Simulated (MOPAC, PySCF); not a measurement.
[Ti(OCH3)3(F)], neutral singlet in the gas phase. 

Cartesian coordinates (Å):
```xyz
17

Ti     0.5991    -0.2658    -0.7639
O      0.5472    -0.7941    -2.4686
C      0.6023    -0.4709    -3.8325
H     -0.3404    -0.7676    -4.3313
H      1.4378    -1.0105    -4.3192
H      0.7524     0.6172    -3.9781
O      0.9146     1.4892    -0.7021
C      1.6736     2.5837    -0.2640
H      1.9604     3.2170    -1.1257
H      2.5957     2.2486     0.2508
H      1.0812     3.2010     0.4385
O      1.9034    -1.1381     0.0865
C      2.9353    -2.0878     0.0737
H      3.0025    -2.5892    -0.9120
H      2.7527    -2.8563     0.8493
H      3.9062    -1.6008     0.2888
F     -0.9580    -0.6209     0.0202
```
Charge 0, multiplicity 1.

All levels are single points at this geometry (TPSS-D3(BJ)/def2-SVP); Pople sets use spherical d functions. Orbital energies aren't observables, and empty levels follow the basis.

```
level                                     HOMO (eV)  LUMO (eV)  gap (eV)  dipole (D)  vertical IE, Delta-SCF (eV)
----------------------------------------  ---------  ---------  --------  ----------  ---------------------------
TPSSh-D3(BJ)/def2-TZVP in PySCF               -7.28      -1.56      5.72        3.58                            –
B3LYP/6-311+G** (LANL2DZ on Ti) in PySCF      -7.94      -1.61      6.33        4.01                            –
PBE/6-31G* (LANL2DZ on Ti) in PySCF           -6.35      -1.79      4.56        3.61                            –
HF/3-21G in PySCF                            -11.54       2.29     13.83        4.07                            –
HF/6-31G* (LANL2DZ on Ti) in PySCF           -11.96       1.34     13.30        3.88                            –
PM6 in MOPAC                                 -10.91      -1.22      9.70        5.39                            –
```
